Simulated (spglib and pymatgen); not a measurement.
LaSi2Ru3: one structure

Space group P6/mmm (No. 191); a = 5.7993 Å, b = 5.7993 Å, c = 3.4923 Å, α = 90.00°, β = 90.00°, γ = 120.00°

```
atom  site  symmetry       x       y       z
----  ----  --------  ------  ------  ------
La      1a     6/mmm  0.0000  0.0000  0.0000
Si      2c      -6m2  0.3333  0.6667  0.0000
Ru      3g       mmm  0.5000  0.5000  0.5000
```

### Question
List the strongest reflections for Co Kα radiation (λ = 1.79026 Å).

### Answer
Simulated powder pattern, Co Kα, λ = 1.79026 Å (kinematic, ideal powder, no thermal factors, no anomalous dispersion; the 30 strongest lines at most, above 1 %, up to 2θ = 90°):

```json
[
 {"2θ (°)": "29.70", "d (Å)": "3.492", "I/Imax (%)": "6.9", "hkl": "(0001)"},
 {"2θ (°)": "35.96", "d (Å)": "2.900", "I/Imax (%)": "6.7", "hkl": "(1 1 -2 0)"},
 {"2θ (°)": "36.38", "d (Å)": "2.867", "I/Imax (%)": "73", "hkl": "(1 0 -1 1)"},
 {"2θ (°)": "41.77", "d (Å)": "2.511", "I/Imax (%)": "100", "hkl": "(2 0 -2 0)"},
 {"2θ (°)": "47.31", "d (Å)": "2.231", "I/Imax (%)": "70", "hkl": "(1 1 -2 1)"},
 {"2θ (°)": "52.09", "d (Å)": "2.039", "I/Imax (%)": "25", "hkl": "(2 0 -2 1)"},
 {"2θ (°)": "61.68", "d (Å)": "1.746", "I/Imax (%)": "15", "hkl": "(0002)"},
 {"2θ (°)": "64.65", "d (Å)": "1.674", "I/Imax (%)": "1.3", "hkl": "(3 0 -3 0)"},
 {"2θ (°)": "64.92", "d (Å)": "1.668", "I/Imax (%)": "28", "hkl": "(2 1 -3 1)"},
 {"2θ (°)": "72.73", "d (Å)": "1.510", "I/Imax (%)": "20", "hkl": "(3 0 -3 1)"},
 {"2θ (°)": "73.51", "d (Å)": "1.496", "I/Imax (%)": "1.8", "hkl": "(1 1 -2 2)"},
 {"2θ (°)": "76.25", "d (Å)": "1.450", "I/Imax (%)": "25", "hkl": "(2 2 -4 0)"},
 {"2θ (°)": "77.27", "d (Å)": "1.434", "I/Imax (%)": "33", "hkl": "(2 0 -2 2)"},
 {"2θ (°)": "83.90", "d (Å)": "1.339", "I/Imax (%)": "2.1", "hkl": "(2 2 -4 1)"},
 {"2θ (°)": "87.55", "d (Å)": "1.294", "I/Imax (%)": "13", "hkl": "(3 1 -4 1)"}
]
```

Coordinates from mp-569482 of the Materials Project (computed, not measured). Worked out with spglib and pymatgen to 0.01 Å.
